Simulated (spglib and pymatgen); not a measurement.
Film: Pr2Bi, I4/mmm (No. 139), a = b = 4.6658 Å, c = 18.3340 Å, α = β = γ = 90.00°.

Substrate: GaAs, F-43m (No. 216), a = b = c = 5.7502 Å, α = β = γ = 90.00°; face (110).

**Question.** Find a small coincidence cell for low-index faces of Pr2Bi on GaAs (110), and its misfit.

**Answer.** Several could match; the one computed here: lattice matching after Zur and McGill, cells up to 250 Å², about 3 % in length and 1 % in angle, strain as put on the film; geometry alone, chemistry at the interface ignored.

```
film face  film meshes  substrate meshes  area (Å²)  side 1 (Å)  side 2 (Å)  angle (°)  strain 1 (%)  strain 2 (%)
---------  -----------  ----------------  ---------  ----------  ----------  ---------  ------------  ------------
(001)             none                 –          –           –           –          –             –             –
(100)             none                 –          –           –           –          –             –             –
(110)                3                 8      187.0        9.96       19.07       80.0          +2.2          +1.1
(101)             none                 –          –           –           –          –             –             –
```

GaAs: The structure is the DFT-relaxed one (GGA, GGA+U or r2SCAN) of Materials Project entry mp-2534.

Coordinates from mp-1077777 of the Materials Project (computed, not measured). Worked out with spglib and pymatgen to 0.01 Å.
